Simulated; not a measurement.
A self-consistent single point of ZnSnP2 (Pna2_1, 16 atoms in the cell) with the unnamed code.

Level of theory: PBE, harder PAW files (source: dft) (plane waves; the unnamed code).

```xyz
16
Lattice="6.8961 0.0000 0.0000 0.0000 8.1441 0.0000 0.0000 0.0000 6.5673" Properties=species:S:1:pos:R:3 pbc="T T T"
Zn     0.5724     5.0900     0.0000
Zn     6.3237     3.0540     3.2837
Zn     4.0204     7.1260     0.0000
Zn     2.8757     1.0180     3.2837
Sn     0.5379     1.0180     0.0000
Sn     6.3582     7.1260     3.2837
Sn     3.9859     3.0540     0.0000
Sn     2.9101     5.0900     3.2837
P      0.4689     0.9121     2.3971
P      6.4272     7.2319     5.6807
P      3.9170     3.1599     2.3971
P      2.9791     4.9842     5.6807
P      0.6551     5.2122     2.5941
P      6.2410     2.9319     5.8778
P      4.1032     7.0039     2.5941
P      2.7929     1.1402     5.8778
```

Reference input (self-consistent single point, DFT, PBE, plane waves, default PAW files): basis.ecutwfc = 420 eV; kpoints.mp_grid.grid = 3 3 3; hamiltonian.xc = pbe; hamiltonian.pseudopotentials = {kind: paw} (the program's default PAW files); scf.occupations.method = cold; scf.occupations.width = 0.1 eV. This run's input differs from it in these lines:

Input for the unnamed code:
```diff
@@ -22,4 +22,2 @@
     - { symbol: P, position_ang: [2.792914, 1.140168, 5.877768] }
-basis:
-  ecutwfc: 420.0
 kpoints:
@@ -31,2 +29,3 @@
     kind: paw
+    source: dft
 scf:
```

Log, with long lists cut:

```
SCF iter   1: F=—  HF=-74881.498038 eV  |F-HF|=—  |Δ(HF+E_count)|=         —  Δρ=4.88e-2  dr2=1.03e1  ethr=3.10e-3  ⟨swp⟩=7.4  Hψ=4063  notcnv=0  defer=2
all-band conjugate gradients solve this SCF's bands
preconditioner: auto → Resta (q_TF=auto, 2.480 Å⁻¹)
SCF iter   2: F=—  HF=-74879.016600 eV  |F-HF|=—  |Δ(HF+E_count)|=    2.48e0  S|Δr|=    0.00e0  Δρ=2.15e-2  dr2=1.82e0  ethr=3.10e-3  ⟨swp⟩=3.1  Hψ=1660  notcnv=0  defer=117
   [... lines left out ...]
SCF iter   8: F=—  HF=-74878.597500 eV  |F-HF|=—  |Δ(HF+E_count)|=   2.78e-5  S|Δr|=    0.00e0  Δρ=1.85e-5  dr2=1.16e-6  ethr=6.45e-9  ⟨swp⟩=2.0  Hψ=1299  notcnv=0  defer=117
SCF iter   9: F=—  HF=-74878.597503 eV  |F-HF|=—  |Δ(HF+E_count)|=   2.19e-6  S|Δr|=    0.00e0  Δρ=5.35e-6  dr2=1.88e-7  ethr=5.57e-10  ⟨swp⟩=2.0  Hψ=1299  notcnv=0  defer=117
SCF iter  10: F=-74878.597503 eV  HF=-74878.597503 eV  |F-HF|=9.90e-10  |Δ(HF+E_count)|=   1.23e-7  S|Δr|=    0.00e0  Δρ=2.17e-6  dr2=1.61e-8  ethr=4.81e-11  ⟨swp⟩=14.4  Hψ=5550  notcnv=0
SCF 1 converged in 10 iterations: F = -74878.597503 eV  dr2 = 1.61e-8
Stability not checked (fill_not_monotonic)
Free energy (F): -74878.597503 eV
Internal energy: -74878.597503 eV  (E = F + TS)
E sigma→0 (E₀):  -74878.597503 eV
Fermi energy:    8.642022 eV
--- Forces (eV/Å), atoms counted from 1 ---
  atom   1  Zn     0.14930772    -0.00290058     0.10273467
  atom   2  Zn    -0.14930772     0.00290058     0.10273467
  atom   3  Zn     0.14930772     0.00290058     0.10273467
  atom   4  Zn    -0.14930772    -0.00290058     0.10273467
  atom   5  Sn     0.00879077     0.02920055     0.45306729
   [... lines left out ...]
  atom  16  P      1.21048208    -2.31465375    -1.87279385
--- Stress (GPa, compression-positive) ---
        6.700146       0.000000       0.000000
        0.000000       6.340664       0.000000
        0.000000       0.000000       5.414683
  P = ⅓ Tr σ = 6.1518 GPa (61.518 kbar)
  The stress holds the Pulay correction. Without it, at fixed plane waves, as pw.x and ABINIT print it: P = 6.1486 GPa
```

The run converged in 10 iterations. Against the reference run the pressure moves little (6.16 to 6.15 GPa), the largest force moves little (3.218 to 3.214 eV/Å) and the gap on the mesh moves little (1.307 to 1.306 eV). The full log also holds: “WARN basis.ecutwfc = 660 eV, the default”.

The starting cell was generated: these elements placed on a structure prototype, without a prior relaxation; it need not be a known phase or ordering of this composition. With a pressure of about 6 GPa the cell is away from its equilibrium volume at this level. Forces in this geometry exceed 1 eV/Å. The unnamed code's pressure includes its estimate of the finite-basis (Pulay) stress.

Cost on one core of a shared machine: roughly 50 s.
